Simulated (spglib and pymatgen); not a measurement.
Nd(CoB)2: tetragonal, a = 3.5668 Å, b = 3.5668 Å, c = 9.9318 Å, α = 90.00°, β = 90.00°, γ = 90.00°.

Q: Give the spacings of the planes (313) and (2 2 -1) and the angle between them.

A: d(313) = 1.068 Å, d(2 2 -1) = 1.251 Å, angle between normals 36.9°; both lie in the zone [-7 9 4].

Q: Give the spacings of the planes (032) and (102) and the angle between them.

A: d(032) = 1.156 Å, d(102) = 2.897 Å, angle between normals 82.2°; both lie in the zone [6 2 -3].

Q: Give the spacings of the planes (1 -2 1) and (0 -2 3) and the angle between them.

A: d(1 -2 1) = 1.575 Å, d(0 -2 3) = 1.570 Å, angle between normals 31.5°; both lie in the zone [-4 -3 -2].

Structure: Materials Project mp-5553, relaxed with DFT. Analysis: spglib and pymatgen, 0.01 Å.
